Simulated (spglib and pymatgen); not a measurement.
```cif
data_Ga6Pr2
_chemical_formula_sum 'Pr2 Ga6'
_space_group_name_H-M_alt 'P63/mmc'
_space_group_IT_number 194
_space_group_name_Hall '-P 6c 2c'
_cell_length_a 6.51510
_cell_length_b 6.51510
_cell_length_c 4.53457
_cell_angle_alpha 90.000
_cell_angle_beta 90.000
_cell_angle_gamma 120.000
loop_
_atom_site_label
_atom_site_type_symbol
_atom_site_symmetry_multiplicity
_atom_site_Wyckoff_symbol
_atom_site_fract_x
_atom_site_fract_y
_atom_site_fract_z
_atom_site_occupancy
Pr1 Pr 2 d 0.66667 0.33333 0.25000 1
Ga1 Ga 6 h 0.13907 0.27814 0.25000 1
```

Question: Decompose the zone-centre vibrations into irreducible representations and say which are IR or Raman active.

Answer: Point group 6/mmm, 8 atoms in the primitive cell, 24 modes. Γ = A1g + A2g + 2B1g + E1g + 3E2g + 2A2u + B1u + B2u + 3E1u + E2u. Acoustic: A2u + E1u. IR active: A2u + 2E1u. Raman active: A1g + E1g + 3E2g. Silent: A2g + 2B1g + B1u + B2u + E2u. (Labels as in phonopy's character tables, standard setting.)

The structure is the DFT-relaxed one (GGA, GGA+U or r2SCAN) of Materials Project entry mp-862756. By spglib and pymatgen, symprec 0.01 Å.
